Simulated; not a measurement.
CH3Si (SMILES [CH]=[SiH2]), doublet (typed; the unrestricted solution is spin-contaminated), at a GFN2-xTB geometry. Base run: CAM-B3LYP/6-31G.

Here is a job for the program.
Input for the program:
```yaml
crystal:
  periodic: [false, false, false]
  atoms:
    - {symbol: C, position_ang: [1.17235399, -0.51759579, 0.06293167]}
    - {symbol: Si, position_ang: [-0.45520809, 0.16575315, -0.02265336]}
    - {symbol: H, position_ang: [2.03284901, 0.15627040, 0.05580559]}
    - {symbol: H, position_ang: [-1.16628321, 1.45656207, -0.11024969]}
    - {symbol: H, position_ang: [-1.52777651, -0.82780188, -0.00599886]}
basis:
  gaussian:
    orbitals: 6-31G
hamiltonian:
  xc: cam_b3lyp
magnetization: {spin_polarized: true, initial_magnetization: 1}
```

The base run was repeated with changes; each row names its change, and settings that it needs were set with it.

```
change                                                           ΔE vs base (kcal/mol)  <S^2>
---------------------------------------------------------------  ---------------------  -----
base                                                                             0.000  0.868
charge = 0; multiplicity = 6                                                     229.9  8.766
charge = 1; multiplicity = 1                                                     240.8  0.000
charge = -1; multiplicity = 1                                                   -25.27  0.000
reference = restricted open-shell                                                 1.77  0.750
charge = 1; multiplicity = 3                                                     200.2  2.004
charge = 0; multiplicity = 6; reference = restricted open-shell                  232.9  8.750
charge = 1; multiplicity = 3; reference = restricted open-shell                  200.9  2.000
charge = 2; multiplicity = 2                                                     614.0  0.756
charge = 0; multiplicity = 4                                                     49.38  3.756
```

All states are at the same geometry, so the differences are vertical. Another spin state of an ion may lie lower. Anions depend strongly on diffuse functions, and one that lies above the neutral species isn't bound at this level. A row whose <S^2> is well above S(S+1) is a mixture of spin states.
